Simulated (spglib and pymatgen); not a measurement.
**BaZnIn₃: one structure**

Space group I4mm (No. 107); a = b = 4.769 Å, c = 12.106 Å, α = β = γ = 90.00°

```csv
atom,site,symmetry,x,y,z
Ba,2a,4mm,0.0000,0.0000,0.0039
Zn,2a,4mm,0.0000,0.0000,0.6173
In,4b,2mm.,0.0000,0.5000,0.2425
In,2a,4mm,0.0000,0.0000,0.3939
```

Question: Which lines does a powder of this crystal give with Mo Kα radiation (λ = 0.71073 Å)?

Answer: Simulated powder pattern, Mo Kα, λ = 0.71073 Å (kinematic, ideal powder, no thermal factors, no anomalous dispersion; the 30 strongest lines at most, above 1 %, up to 2θ = 45°):

```json
[
 {"2θ (°)": "6.73", "I/Imax (%)": "3.9", "hkl": "(002)"},
 {"2θ (°)": "13.25", "I/Imax (%)": "37", "hkl": "(103)"},
 {"2θ (°)": "13.49", "I/Imax (%)": "6.5", "hkl": "(004)"},
 {"2θ (°)": "13.86", "I/Imax (%)": "100", "hkl": "(112)"},
 {"2θ (°)": "17.14", "I/Imax (%)": "55", "hkl": "(200)"},
 {"2θ (°)": "18.16", "I/Imax (%)": "23", "hkl": "(114)"},
 {"2θ (°)": "18.95", "I/Imax (%)": "26", "hkl": "(105)"},
 {"2θ (°)": "21.73", "I/Imax (%)": "20", "hkl": "(213)"},
 {"2θ (°)": "21.88", "I/Imax (%)": "7.2", "hkl": "(204)"},
 {"2θ (°)": "23.69", "I/Imax (%)": "9.7", "hkl": "(116)"},
 {"2θ (°)": "24.34", "I/Imax (%)": "20", "hkl": "(220)"},
 {"2θ (°)": "25.66", "I/Imax (%)": "21", "hkl": "(215)"},
 {"2θ (°)": "26.68", "I/Imax (%)": "4.7", "hkl": "(206)"},
 {"2θ (°)": "27.16", "I/Imax (%)": "5.5", "hkl": "(008)"},
 {"2θ (°)": "27.81", "I/Imax (%)": "4.7", "hkl": "(303)"},
 {"2θ (°)": "28.11", "I/Imax (%)": "28", "hkl": "(312)"},
 {"2θ (°)": "30.53", "I/Imax (%)": "9.5", "hkl": "(314)"},
 {"2θ (°)": "31.02", "I/Imax (%)": "5.9", "hkl": "(305)"},
 {"2θ (°)": "32.30", "I/Imax (%)": "13", "hkl": "(208)"},
 {"2θ (°)": "32.85", "I/Imax (%)": "5.6", "hkl": "(323)"},
 {"2θ (°)": "34.22", "I/Imax (%)": "6.2", "hkl": "(316)"},
 {"2θ (°)": "34.69", "I/Imax (%)": "6.6", "hkl": "(400)"},
 {"2θ (°)": "35.66", "I/Imax (%)": "7.5", "hkl": "(325)"},
 {"2θ (°)": "36.35", "I/Imax (%)": "8.5", "hkl": "(1 1 10)"},
 {"2θ (°)": "36.79", "I/Imax (%)": "8.2", "hkl": "(228)"},
 {"2θ (°)": "37.52", "I/Imax (%)": "5.4", "hkl": "(332)"},
 {"2θ (°)": "38.93", "I/Imax (%)": "8.9", "hkl": "(420)"},
 {"2θ (°)": "39.82", "I/Imax (%)": "5.1", "hkl": "(415)"},
 {"2θ (°)": "44.23", "I/Imax (%)": "8.7", "hkl": "(3 1 10)"},
 {"2θ (°)": "44.60", "I/Imax (%)": "4.2", "hkl": "(408)"}
]
```

Coordinates from mp-1227349 of the Materials Project (computed, not measured). Worked out with spglib and pymatgen to 0.01 Å.
